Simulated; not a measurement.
Series Al-XY, Y = fluoro, computed as singlets and as triplets. Isolated molecules, 0 K electronic values unless said otherwise. One relaxed conformer stands for each flexible species; it need not be the lowest. Strings in code marks are SMILES.

Quantity: adiabatic spin-state energy, in kcal/mol. The DFT solution of `[F][Al-][AlH2]` is unstable or spin-contaminated; the geometry comes from it.

A: `[F][Al-][AlH2]`: multiplicity 3 minus multiplicity 1
B: `[F][Al-][SiH3]`: multiplicity 3 minus multiplicity 1
C: `[C-]#[N+][Al-][F]`: multiplicity 3 minus multiplicity 1
D: `[F][Al-][SH]`: multiplicity 3 minus multiplicity 1
E: `[OH][Al-][F]`: multiplicity 3 minus multiplicity 1
F: `[F][AlH-]`: multiplicity 3 minus multiplicity 1

Problem. Order them by adiabatic spin-state energy (lowest first) at the level LC-ωPBE/aug-cc-pVTZ // PBE0-D3(BJ)/def2-TZVPD.

Solution. A (-4.76 kcal/mol), B (17.9 kcal/mol), F (19.8 kcal/mol), D (34.3 kcal/mol), C (35.1 kcal/mol), E (37.7 kcal/mol)
